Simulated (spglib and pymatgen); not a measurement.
Space group Pm-3n (No. 223); a = b = c = 6.751 Å, α = β = γ = 90.00°

```
atom  site  symmetry       x       y       z
----  ----  --------  ------  ------  ------
Pr      2a      m-3.  0.0000  0.0000  0.0000
Pd      6d     -4m.2  0.0000  0.2500  0.5000
S       8e       .32  0.2500  0.2500  0.2500
```

All Pd atoms are moved by 0.15 Å along [001], the rest is kept.

Question: What space group results, and how do the sites split?

Answer: Tetragonal, point group 4mm (order 8, from 48), Pearson symbol tP16. Sites in one of the equivalent settings:

Space group P4₂mc (No. 105); a = b = c = 6.751 Å, α = β = γ = 90.00°

```tsv
atom	site	symmetry	x	y	z
Pr	2c	2mm.	0.0000	0.5000	0.0000
Pd	2b	2mm.	0.5000	0.5000	0.2722
Pd	4d	.m.	0.2500	0.0000	0.0222
S	8f	1	0.2500	0.2500	0.2500
```

Structure: Materials Project mp-1188365, relaxed with DFT. Analysis: spglib and pymatgen, 0.01 Å.
